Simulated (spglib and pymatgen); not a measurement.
# Dy2FeGe4: a form to analyse

```
Dy2FeGe4
1.0
    4.16875     0.00000     0.00000
    0.00000     2.11068     7.69996
    0.00000    -2.11068     7.69996
Dy Fe Ge
2 1 4
Direct
  0.50000   0.90275   0.90275
  0.00000   0.10457   0.10457
  0.50000   0.70075   0.70075
  0.50000   0.55145   0.55145
  0.00000   0.44070   0.44070
  0.50000   0.26070   0.26070
  0.00000   0.76309   0.76309
```

Problem. Compute the reciprocal basis b1, b2, b3 (a_i·b_j = 2π δ_ij).

Solution. rows in 1/Å:
```
 1.5072   0.0000   0.0000
 0.0000   1.4884   0.4080
 0.0000  -1.4884   0.4080
```

Zone volume 1.831 Å⁻³.

Problem. Reduce the Γ-centred 12×12×12 Monkhorst–Pack mesh by symmetry and time reversal: how many points are left?

Solution. 301 of 1728.

The structure is the DFT-relaxed one (GGA, GGA+U or r2SCAN) of Materials Project entry mp-1225426. By spglib and pymatgen, symprec 0.01 Å.
